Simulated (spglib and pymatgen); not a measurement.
This cell was written in a non-standard basis with a shifted origin.

```cif
data_P7Ru12Sc2
_chemical_formula_sum 'P7 Ru12 Sc2'
_space_group_name_H-M_alt 'P 1'
_space_group_IT_number 1
_cell_length_a 10.07569
_cell_length_b 10.07569
_cell_length_c 9.29227
_cell_angle_alpha 157.257
_cell_angle_beta 117.460
_cell_angle_gamma 73.990
loop_
_space_group_symop_operation_xyz
  'x, y, z'
loop_
_atom_site_label
_atom_site_type_symbol
_atom_site_fract_x
_atom_site_fract_y
_atom_site_fract_z
_atom_site_occupancy
P1 P 0.67555 0.68115 0.36915 1
P2 P 0.51335 0.51895 0.72965 1
P3 P 0.91325 0.41885 0.93645 1
P4 P 0.79571 0.30132 0.39185 1
P5 P 0.19825 0.20385 0.57675 1
P6 P 0.36865 0.87425 0.65525 1
P7 P 0.10525 0.61085 0.58385 1
Ru1 Ru 0.24175 0.24735 0.39125 1
Ru2 Ru 0.74235 0.74795 0.23115 1
Ru3 Ru 0.63115 0.13675 0.95345 1
Ru4 Ru 0.91815 0.92375 0.22225 1
Ru5 Ru 0.68645 0.19205 0.44715 1
Ru6 Ru 0.15435 0.65995 0.17755 1
Ru7 Ru 0.86415 0.36975 0.10165 1
Ru8 Ru 0.40305 0.40865 0.05315 1
Ru9 Ru 0.58775 0.59335 0.59835 1
Ru10 Ru 0.36865 0.87425 0.89635 1
Ru11 Ru 0.88125 0.88685 0.85495 1
Ru12 Ru 0.06955 0.57515 0.77495 1
Sc1 Sc 0.12905 0.13465 0.89185 1
Sc2 Sc 0.46238 0.96798 0.39185 1
```

Question: Find the space group, the conventional cell and the occupied Wyckoff positions.

Answer: Hexagonal, point group -6, Pearson symbol hP21; the primitive cell holds 21 atoms. Sites, in one of the equivalent choices of origin:

Space group P-6 (No. 174); a = b = 9.292 Å, c = 3.895 Å, α = β = 90.00°, γ = 120.00°

```json
[
 {"atom": "Sc", "site": "1a", "symmetry": "-6..", "x": "0.0000", "y": "0.0000", "z": "0.0000"},
 {"atom": "Sc", "site": "1f", "symmetry": "-6..", "x": "0.6667", "y": "0.3333", "z": "0.5000"},
 {"atom": "P", "site": "3j", "symmetry": "m..", "x": "0.4535", "y": "0.0692", "z": "0.0000"},
 {"atom": "P", "site": "1d", "symmetry": "-6..", "x": "0.3333", "y": "0.6667", "z": "0.5000"},
 {"atom": "P", "site": "3k", "symmetry": "m..", "x": "0.2158", "y": "0.2396", "z": "0.5000"},
 {"atom": "Ru", "site": "3j", "symmetry": "m..", "x": "0.3867", "y": "0.2740", "z": "0.0000"},
 {"atom": "Ru", "site": "3j", "symmetry": "m..", "x": "0.2109", "y": "0.4587", "z": "0.0000"},
 {"atom": "Ru", "site": "3k", "symmetry": "m..", "x": "0.0595", "y": "0.5574", "z": "0.5000"},
 {"atom": "Ru", "site": "3k", "symmetry": "m..", "x": "0.2649", "y": "0.0253", "z": "0.5000"}
]
```

Structure: Materials Project mp-17042, relaxed with DFT. By spglib and pymatgen, symprec 0.01 Å.
